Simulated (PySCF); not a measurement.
Gas-phase reaction: 2 GaI + 2 H + 3 Br2 → 2 GaBr3 + 2 HI

Method: PySCF energies plus ideal-gas RRHO corrections (1 bar). † marks an energy on the PBE0/def2-TZVP geometry and frequencies. CCSD(T) freezes the core. Open shells (unrestricted): H (multiplicity 2); the rest are closed-shell singlets. B3LYP is the form with VWN-RPA correlation. I: scalar-relativistic def2 core potential, no spin-orbit coupling. Br, Ga: all electrons, no relativistic terms. CCSD(T) isn't extrapolated to the basis-set limit.

```tsv
level	ΔH°(298 K), kJ
B3LYP/def2-TZVP†	-1108
CCSD(T)/def2-TZVPP†	-1244
PBE/def2-TZVP†	___
LDA/def2-TZVP†	___
ωB97M-V/def2-TZVP†	-1181
ωB97X-V/def2-TZVP†	___
```

### Question
Complete the blanks.

### Answer

- PBE/def2-TZVP†, ΔH°(298 K), kJ: -1094
- LDA/def2-TZVP†, ΔH°(298 K), kJ: -1221
- ωB97X-V/def2-TZVP†, ΔH°(298 K), kJ: -1215
